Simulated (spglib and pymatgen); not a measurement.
PmY3 structure problem

A powder of PmY$_{3}$ is hexagonal.

Simulated powder pattern, Co Kα, λ = 1.79026 Å (kinematic, ideal powder, no thermal factors, no anomalous dispersion; the 18 strongest lines at most, above 1 %, up to 2θ = 90°):

```
2θ (°)  I/Imax (%)
------  ----------
16.20          1.8
23.92          5.6
28.25          2.4
32.73           24
35.40           26
37.34          100
45.89          1.4
47.47          1.7
48.98           16
58.42           19
64.83           21
68.60          2.9
70.20           22
71.42           16
74.89          3.0
79.63          3.9
84.16          3.5
```

### Question
Assign Miller indices and find the cell.

### Answer
Centring P, a = 7.3367 Å, b = 7.3367 Å, c = 5.8888 Å, α = 90.00°, β = 90.00°, γ = 120.00°. Lines: 16.20° (1 0 -1 0), 23.92° (1 0 -1 1), 28.25° (1 1 -2 0), 32.73° (2 0 -2 0), 35.40° (0002), 37.34° (2 0 -2 1), 45.89° (1 1 -2 2), 47.47° (2 1 -3 1), 48.98° (2 0 -2 2), 58.42° (2 2 -4 0), 64.83° (2 0 -2 3), 68.60° (4 0 -4 0), 70.20° (2 2 -4 2), 71.42° (4 0 -4 1), 74.89° (0004), 79.63° (4 0 -4 2), 84.16° (2 0 -2 4). The structure behind the pattern has space group P6₃/mmc (No. 194); the lines alone need not fix it.

The structure is the DFT-relaxed one (GGA, GGA+U or r2SCAN) of Materials Project entry mp-1186676. (spglib and pymatgen; tolerance 0.01 Å.)
